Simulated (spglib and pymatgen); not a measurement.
Simulated powder pattern, Fe Kα, λ = 1.93735 Å (kinematic, ideal powder, no thermal factors, no anomalous dispersion; the 14 strongest lines at most, above 1 %, up to 2θ = 90°):

```tsv
2θ (°)	I/Imax (%)
14.04	16
14.08	100
17.41	58
17.68	52
24.55	7.5
25.38	11
26.42	8.4
33.40	6.7
35.42	5.9
38.16	5.3
42.34	5.9
43.76	7.3
47.72	7.3
54.47	9.4
```

### Question
Pick the candidate that matches the pattern.
A. MoW2(SeS2)2, P-6m2 (No. 187), a = b = 3.2250 Å, c = 29.4651 Å, α = β = 90.00°, γ = 120.00°
B. WSeS2Cl5, C2/c (No. 15), a = 17.9066 Å, b = 9.7510 Å, c = 14.4599 Å, α = γ = 90.00°, β = 117.70°
C. MoW3(SeS)4, P3m1 (No. 156), a = b = 3.2461 Å, c = 35.6044 Å, α = β = 90.00°, γ = 120.00°

### Answer
B, WSeS2Cl5, C2/c (No. 15), a = 17.9066 Å, b = 9.7510 Å, c = 14.4599 Å, α = γ = 90.00°, β = 117.70°

Other candidates: MoW3(SeS)4, DFT-relaxed, Materials Project mp-1030566; MoW2(SeS2)2, DFT-relaxed, Materials Project mp-1025663.

Coordinates from mp-573078 of the Materials Project (computed, not measured). (spglib and pymatgen; tolerance 0.01 Å.)
